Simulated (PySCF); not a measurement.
disilanyl anion (H5Si2), SMILES [SiH2-][SiH3], charge -1. Heavy atoms are numbered as in [SiH3:1][SiH2-:2]. Hydrogens are named by the atom that carries them.

Geometry: PBE0-D3(BJ)/def2-SVPD.

These are PBE/pcSseg-2 (PySCF) values and carry that method's errors.

GIAO shieldings, no solvent; atoms alike by connectivity are averaged. δ = σ(ref) − σ: ²⁹Si against TMS (σ = 324.1 ppm); ¹H against TMS (σ = 31.47 ppm), references at their B3LYP-D3(BJ)/def2-TZVP geometries, non-relativistic.

Computed chemical shifts:
```
nucleus       atoms  count  δ (ppm)
-------  ----------  -----  -------
²⁹Si     Si1 (SiH3)      1   -110.2
²⁹Si     Si2 (SiH2)      1   -226.7
¹H         H on Si1      3     3.88
¹H         H on Si2      2     1.72
```
